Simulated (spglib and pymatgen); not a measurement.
Space group Pnma (No. 62); a = 7.8823 Å, b = 3.8783 Å, c = 11.7257 Å, α = 90.00°, β = 90.00°, γ = 90.00°

| atom | site | symmetry | x | y | z |
|---|---|---|---|---|---|
| Rb | 4c | .m. | 0.1255 | 0.2500 | 0.7414 |
| Li | 4c | .m. | 0.3865 | 0.2500 | 0.0025 |
| H | 4c | .m. | 0.1248 | 0.2500 | 0.3246 |
| H | 4c | .m. | 0.2419 | 0.2500 | 0.4375 |
| H | 8d | 1 | 0.1052 | 0.0453 | 0.0737 |
| N | 4c | .m. | 0.1167 | 0.2500 | 0.4124 |
| N | 4c | .m. | 0.1663 | 0.2500 | 0.1121 |

Question: Which lines does a powder of this crystal give with neutron radiation (λ = 1.5401 Å)?

Answer: Simulated powder pattern, neutron, λ = 1.5401 Å (kinematic, ideal powder, no thermal factors, coherent scattering alone; the 30 strongest lines at most, above 1 %, up to 2θ = 90°):

```
2θ (°)  d (Å)  I/Imax (%)    hkl
------  -----  ----------  -----
13.52   6.542          22  (101)
15.09   5.863          23  (002)
32.22   2.775          43  (203)
32.35   2.764          64  (210)
32.49   2.753          58  (013)
37.47   2.398          18  (302)
40.18   2.242          17  (114)
42.21   2.139          29  (311)
46.35   1.957          33  (304)
46.41   1.954          11  (006)
46.79   1.939          21  (020)
50.87   1.793          16  (122)
56.06   1.639          15  (107)
57.44   1.602          58  (413)
57.70   1.596          42  (216)
57.95   1.590         100  (223)
59.06   1.562          13  (501)
63.39   1.466          12  (008)
65.83   1.417          12  (512)
67.41   1.388          18  (406)
67.72   1.382          28  (420)
68.03   1.377          38  (026)
70.93   1.327          12  (317)
72.11   1.308          16  (505)
72.18   1.307          17  (514)
72.98   1.295          24  (218)
77.64   1.228          29  (230)
77.72   1.227          28  (033)
84.25   1.148          10  (507)
86.06   1.128          67  (426)
```

The structure is the DFT-relaxed one (GGA, GGA+U or r2SCAN) of Materials Project entry mp-510073. By spglib and pymatgen, symprec 0.01 Å.
